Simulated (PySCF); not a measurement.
C4H4BrF, SMILES CC(Br)=C=CF. The structure is a stationary point at r2SCAN-D4/def2-SVP. This is a generated structure with no PubChem entry under its InChIKey; it may be hypothetical.

These are PySCF with r2SCAN-D4/def2-SVP values and carry that method's errors.

Harmonic wavenumbers (cm⁻¹): 92, 127, 193, 268, 287, 386, 428, 558, 638, 826, 908, 1028, 1073, 1112, 1266, 1373, 1428, 1436, 1474, 2070, 3038, 3131, 3161, 3175. Rotational constants (GHz): 4.163, 1.037, 0.8639; symmetry number 1.

### Question
Work out the zero-point energy and the ideal-gas rigid-rotor harmonic-oscillator thermochemistry at 298.15 K and 1 atm.

### Answer
ZPE = ½ Σ hcν = ½ × 29478 cm⁻¹ = 42.14 kcal/mol. H − E(el) = 47.07 kcal/mol. Entropy in cal/(mol K): translation 40.95, rotation 28.85, vibration 15.32, total 85.12. G − E(el) = 21.69 kcal/mol. Cp = 24.67 cal/(mol K). Modes under 150 cm⁻¹ make the vibrational entropy uncertain.
